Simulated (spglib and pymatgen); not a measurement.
Simulated powder pattern, Fe Kα, λ = 1.93735 Å (kinematic, ideal powder, no thermal factors, no anomalous dispersion; the 14 strongest lines at most, above 1 %, up to 2θ = 90°):

```
2θ (°)  I/Imax (%)
------  ----------
16.59          6.8
27.26          8.7
38.93           37
42.59           34
48.17           57
51.30          100
56.23           34
59.98          3.0
67.09          1.8
73.02           18
79.57           13
83.59          1.7
85.99           20
89.97           56
```

**Question.** Pick the candidate that matches the pattern.
A) HfO2, P4₂/nmc, origin choice 1 (No. 137), a = b = 3.5580 Å, c = 5.1719 Å, α = β = γ = 90.00°
B) MnO2, P2/m (No. 10), a = 9.2825 Å, b = 2.8559 Å, c = 9.3744 Å, α = γ = 90.00°, β = 91.87°
C) HfMn, Fd-3m, origin choice 1 (No. 227), a = b = c = 11.6275 Å, α = β = γ = 90.00°
D) MnB4, P2₁/c (No. 14), a = 5.4217 Å, b = 5.3266 Å, c = 5.4550 Å, α = γ = 90.00°, β = 114.82°

**Answer.** C, HfMn, Fd-3m, origin choice 1 (No. 227), a = b = c = 11.6275 Å, α = β = γ = 90.00°

Other candidates: HfO2, DFT-relaxed, Materials Project mp-1018721; MnB4, DFT-relaxed, Materials Project mp-1106184; MnO2, DFT-relaxed, Materials Project mp-796336.

Coordinates from mp-1191460 of the Materials Project (computed, not measured). By spglib and pymatgen, symprec 0.01 Å.
